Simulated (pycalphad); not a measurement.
All values are pycalphad results on the COST 507 light-alloy database (1999) (1 atm), not direct measurements. The data set is of 1999 and partly superseded. Kinetics are ignored, which matters at the lower temperatures.

### Question
How does the equilibrium phase assembly of Fe-0.2503Cu (wt.%) change on cooling from 1950 K to 500 K?

### Answer
```
T (K)   phases above  phases below
------  ------------  ------------
1810.2        liquid  bcc + liquid
1810.0  bcc + liquid           bcc
1671.4           bcc     bcc + fcc
1671.2     bcc + fcc           fcc
1177.8           fcc     bcc + fcc
1174.9     bcc + fcc           bcc
875.0            bcc     bcc + fcc
```
Changes were sought between steps of 50 K, so a narrower field can be missed.
